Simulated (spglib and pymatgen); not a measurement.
Film: Si3Mo5, I4/mcm (No. 140), a = b = 9.6461 Å, c = 4.8971 Å, α = β = γ = 90.00°.

Substrate: Pt, Fm-3m (No. 225), a = b = c = 3.9432 Å, α = β = γ = 90.00°; face (110).

**Question.** How well do low-index faces of Si3Mo5 match Pt (110)? Give a small common cell within about 3 % in length and 1 % in angle.

**Answer.** Several could match; the one computed here: lattice matching after Zur and McGill, cells up to 250 Å², about 3 % in length and 1 % in angle, strain as put on the film; geometry alone, chemistry at the interface ignored.

```tsv
film face	film meshes	substrate meshes	area (Å²)	side 1 (Å)	side 2 (Å)	angle (°)	strain 1 (%)	strain 2 (%)
(001)	none	–	–	–	–	–	–	–
(100)	5	21	230.9	4.83	47.81	90.0	-1.4	-0.9
(110)	2	6	66.0	4.83	13.66	90.0	-1.4	+0.1
(101)	none	–	–	–	–	–	–	–
```

Pt: Structure: Materials Project mp-126, relaxed with DFT.

The structure is the DFT-relaxed one (GGA, GGA+U or r2SCAN) of Materials Project entry mp-1332. (spglib and pymatgen; tolerance 0.01 Å.)
